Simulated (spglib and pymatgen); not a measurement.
Consider the following.

```xyz
28
Lattice="7.9619 0.0000 0.0000 0.0000 6.7874 0.0000 0.0000 0.0000 10.1047" Properties=species:S:1:pos:R:3 pbc="T T T"
Li     4.4428     3.6778     7.3299
Li     3.5191     3.1096     2.2776
Li     7.5000     0.2841     2.2776
Li     0.4619     6.5032     7.3299
Li     3.2720     1.0492     6.8935
Li     4.6899     5.7382     1.8412
Li     0.7089     4.4429     1.8412
Li     7.2530     2.3445     6.8935
Li     2.0532     0.8555     3.8874
Li     5.9087     5.9319     8.9397
Li     1.9277     4.2492     8.9397
Li     6.0342     2.5382     3.8874
Sb     1.8691     4.1133     5.0517
Sb     6.0928     2.6741    10.1041
Sb     2.1119     0.7196    10.1041
Sb     5.8500     6.0678     5.0517
S      2.6910     5.4629     6.9098
S      5.2709     1.3245     1.8574
S      1.2899     2.0692     1.8574
S      6.6720     4.7182     6.9098
S      3.6969     2.4681     4.9681
S      4.2650     4.3193    10.0204
S      0.2841     5.8618    10.0204
S      7.6778     0.9256     4.9681
S      2.5627     5.4122     3.0977
S      5.3992     1.3751     8.1500
S      1.4183     2.0186     8.1500
S      6.5436     4.7688     3.0977
```

Problem. Reduce this cell to its standard setting and name the space group.

Solution. Orthorhombic, point group mm2, Pearson symbol oP28; the primitive cell holds 28 atoms. Sites, in one of the equivalent choices of origin:

Space group Pna2₁ (No. 33); a = 7.962 Å, b = 6.787 Å, c = 10.105 Å, α = β = γ = 90.00°

```
atom  site  symmetry       x       y       z
----  ----  --------  ------  ------  ------
Li      4a         1  0.4420  0.4581  0.2254
Li      4a         1  0.0890  0.6546  0.1822
Li      4a         1  0.2579  0.1260  0.3847
Sb      4a         1  0.2348  0.6060  0.4999
S       4a         1  0.1620  0.3049  0.1838
S       4a         1  0.4643  0.3636  0.4917
S       4a         1  0.1781  0.2974  0.8066
```

The structure is the DFT-relaxed one (GGA, GGA+U or r2SCAN) of Materials Project entry mp-1194339. Analysis: spglib and pymatgen, 0.01 Å.
